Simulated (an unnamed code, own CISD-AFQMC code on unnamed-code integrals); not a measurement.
C2H2, SMILES `C#C` (charge 0, multiplicity 1).

Cartesian coordinates (Å):
```xyz
4

C     -0.5490     0.2481     0.2324
C      0.5490     0.1466    -0.2324
H     -1.5241     0.3383     0.6452
H      1.5241     0.0565    -0.6452
```
Charge 0, spin multiplicity 1.

Frozen-core correlation energies in cc-pVDZ at a geometry from B3LYP-D3(BJ)/def2-TZVP, on an HF energy of -76.82598 Ha (<S^2> = 0.00). Wave-function levels are from the unnamed code, the walk from an own CISD-AFQMC code on the unnamed code integrals (time step 0.005/Ha, trial state from CCSD amplitudes, largest double 0.10).

```json
[
 {"level": "MP2", "correlation energy (mHa)": "-254.4"},
 {"level": "CCSD", "correlation energy (mHa)": "-271.6"},
 {"level": "CCSD(T)", "correlation energy (mHa)": "-282.5"},
 {"level": "CCSDTQ", "correlation energy (mHa)": "-283.8"}
]
```

**Question.** What correlation energy does phaseless AFQMC give, and where does it lie among these levels?

**Answer.** -283.3 ± 0.4 mHa (one standard error). AFQMC minus each level: MP2 -28.9 mHa, CCSD -11.7 mHa, CCSD(T) -0.8 mHa, CCSDTQ +0.5 mHa.
